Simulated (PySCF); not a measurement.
Gas-phase reaction: 2 SnH3Cl ⇌ SnCl2 + SnH4 + H2

Energies from PySCF, thermal terms from the rigid-rotor harmonic-oscillator model, ideal gas at 1 bar. † marks an energy on the PBE0/def2-TZVP geometry and frequencies; other levels use their own. All species are closed-shell singlets. Sn: scalar-relativistic def2 core potential, no spin-orbit coupling. SnH3Cl: computed as isolated molecules; such fragments, hydroxides, amides, oligomers or adducts are transient or little studied in the gas.

LDA/def2-TZVP† gives ΔH°(298 K) = -17 kJ.

What do PBE0/def2-QZVP†, PBE/def2-TZVP†, PBE0/def2-TZVP give?

PBE0/def2-QZVP†: -27 kJ; PBE/def2-TZVP†: -50 kJ; PBE0/def2-TZVP: -27 kJ. For scale, ΔH°(298 K) is -17 kJ at this level, -24 kJ at ωB97M-V/def2-TZVP†, and runs from -152 to -8 kJ over the 18 levels computed.
